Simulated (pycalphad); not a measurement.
Source of the numbers: pycalphad with the COST 507 light-alloy database (1999); pressure 1 atm. The data set is of 1999 and partly superseded. Phase fractions are per mole of atoms. Diffusion is slow at the low end, where real alloys seldom reach equilibrium.

Problem. Give the equilibrium state of Mg-20.39Cu (wt.%) at 350 K.

Solution. hcp, fraction 0.732, with <0.01 Cu wt.%; CUMG2, fraction 0.268, with 56.7 Cu wt.%.

Problem. Give the equilibrium state of Mg-20.39Cu (wt.%) at 800 K.

Solution. 
```
T = 800.00 K, P = 101325 Pa, N = 1 mol of atoms
G = -36497 J/mol, H = 17641 J/mol, S = 67.67 J/(mol K)  (SER reference)
chemical potentials (J/mol): Mg -33763, Cu -64415
phase             fraction      x(Mg)      x(Cu)
LIQUID              0.6968     0.8722     0.1278
HCP_A3              0.3032     0.9996   0.000443
```

Database names, with the compositions (at.%) that they take in these runs: CUMG2: Mg 67 Cu 33. HCP_A3 is hcp.
